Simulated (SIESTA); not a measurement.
Band structure of HgRuO3 (P1, 5 atoms in the cell).

```
CELL_PARAMETERS angstrom
      3.94433     0.00000     0.00000
      0.00000     3.94433     0.00000
      0.00000     0.00000     3.94433
ATOMIC_POSITIONS crystal
  Hg 0.02045 0.01935 0.02356
  Ru 0.50266 0.48474 0.50720
  O  0.48096 0.51607 0.99138
  O  0.00968 0.49085 0.48802
  O  0.48626 0.98899 0.48985
```

Method: GGA PBEsol, numerical atomic orbitals TZP, PseudoDojo PBEsol standard norm-conserving potentials (rewritten from UPF to PSML) (SIESTA).

Settings: XC.functional = GGA; XC.authors = PBEsol; potentials = PseudoDojo PBEsol standard; PAO.BasisSize = TZP; PAO.EnergyShift = 0.01 Ry; MeshCutoff = 300 Ry; kgrid.MonkhorstPack = 5 5 5; OccupationFunction = FD; ElectronicTemperature = 136 meV; MaxSCFIterations = 150; SCF.Mixer.Method = Broyden; SCF.Mixer.Weight = 0.1; SCF.Mixer.History = 8; SCF.DM.Tolerance = 1.0E-05.

The starting cell comes from a database of computed structures (which also holds hypothetical and non-ambient phases and stackings), without a prior relaxation at this level. Its atoms were displaced at random from the sites of space group no. 221. Spin-orbit coupling is off. Spin polarisation is off. Values carry the incompleteness of an atom-centred basis.

Levels in eV from the Fermi level, bands 23 to 28:
```
point     23     24     25     26     27     28
-----  -----  -----  -----  -----  -----  -----
Γ      -2.64  -2.52  -2.44  -2.18  -1.97  -1.77
X      -2.67  -2.21  -2.02  -1.67   0.15   0.23
M      -3.59  -3.30  -1.38  -0.07   0.34   0.40
R      -1.57  -1.49  -1.49  -0.48   0.61   0.63
```

Bands cross the Fermi level along this path, so the cell is metallic at this level.

Higher empty bands are left out: an atom-centred basis made for the valence describes them poorly.
